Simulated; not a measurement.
A self-consistent single point of BP (F-43m, 2 atoms in the cell) with the unnamed code.

Method of the run: HSE06 (plane waves, PAW; the unnamed code).

```
BP
1.0
    0.00000     2.22755     2.22755
    2.22755     0.00000     2.22755
    2.22755     2.22755     0.00000
B P
1 1
Direct
  0.00000   0.00000   0.00000
  0.25000   0.25000   0.25000
```

Reference input (self-consistent single point, DFT, HSE06, plane waves, default PAW files): basis.ecutwfc = 420 eV; kpoints.mp_grid.grid = 7 7 7; hamiltonian.xc = hse06; hamiltonian.pseudopotentials = {kind: paw}, with the files named one by one; scf.occupations.method = fixed. This run's input differs from it in these lines:

Input for the unnamed code:
```diff
@@ -13,3 +13,3 @@
   mp_grid:
-    grid: [7, 7, 7]
+    grid: [5, 5, 5]
 hamiltonian:
```

Output (repeated stretches shortened):

```
   [... inner SCF lines left out ...]
SCF 1 stopped early in 2 iterations: F = -912.338227 eV  dr2 = 1.10e-5
Functional: x = pbe(κ = 0.804, μ = 0.2195149727645171) + 0.25 (exact − pbe) at short range (hse, ω = 0.20786987370883472 Å⁻¹), c = pbe(β = 0.06672455060314922); HSE06 as pw.x's `hse` composes it (authors' and Libxc's form: `xc: wpbeh`)
Exchange kernel: α = 0.2500, screened, ω = 0.2079 Å⁻¹, Wigner–Seitz truncation, v(0) = 1024.5843 eV·Å³, q-mesh 5×5×5, nearest image of the exchange supercell L = 15.75 Å, pair-density grid 12×12×12, without the augmentation charges, whose exchange [...]
SCF 2 stopped early in 5 iterations: F = -913.053577 eV  dr2 = 1.08e-6
hybrid outer 1: dexx = +2.230e-3 eV, tail = 3.49e-6 eV
Exchange kernel: α = 0.2500, screened, ω = 0.2079 Å⁻¹, Wigner–Seitz truncation, v(0) = 1024.5843 eV·Å³, q-mesh 5×5×5, nearest image of the exchange supercell L = 15.75 Å, pair-density grid 12×12×12, without the augmentation charges, whose exchange [...]
SCF 3 converged in 2 iterations: F = -913.053565 eV  dr2 = 6.35e-9
hybrid outer 2: dexx = +2.292e-8 eV, tail = 1.30e-8 eV, Δε = 1.57e-3 eV (about 1.45e-4 eV left of the loop's levels)
hybrid SCF converged: 2 outer / 7 inner (+2 warm-up), last move |dexx| = 2.29e-8 eV, tail = 1.30e-8 eV
Stability not checked (fock_operator)
Free energy (F): -913.053565 eV
Frozen-core exchange: fock
Internal energy: -913.053565 eV  (E = F + TS)
E sigma→0 (E₀):  -913.053565 eV
Fermi energy:    9.623548 eV
--- Forces (eV/Å), atoms counted from 1 ---
  atom   1  B      0.00000000    -0.00000000     0.00000000
  atom   2  P     -0.00000000    -0.00000000    -0.00000000
--- Stress (GPa, compression-positive) ---
        9.154870       0.000000       0.000000
       -0.000000       9.154870       0.000000
       -0.000000       0.000000       9.154870
  P = ⅓ Tr σ = 9.1549 GPa (91.549 kbar)
  The stress holds the Pulay correction. Without it, at fixed plane waves, as pw.x and ABINIT print it: P = 9.0201 GPa
```

The run converged, with 9 iterations in all over 3 SCF loops. Against the reference run the free energy goes up by 22.9 meV/atom, the pressure goes from 8.79 to 9.15 GPa and the gap on the mesh goes from 1.882 to 1.906 eV.

The starting cell comes from a database of computed structures (which also holds hypothetical and non-ambient phases and stackings), without a prior relaxation at this level. Its lattice was rescaled by a random factor within 2.5 % of one. With a pressure of about 9 GPa the cell is away from its equilibrium volume at this level. The unnamed code's pressure includes its estimate of the finite-basis (Pulay) stress.
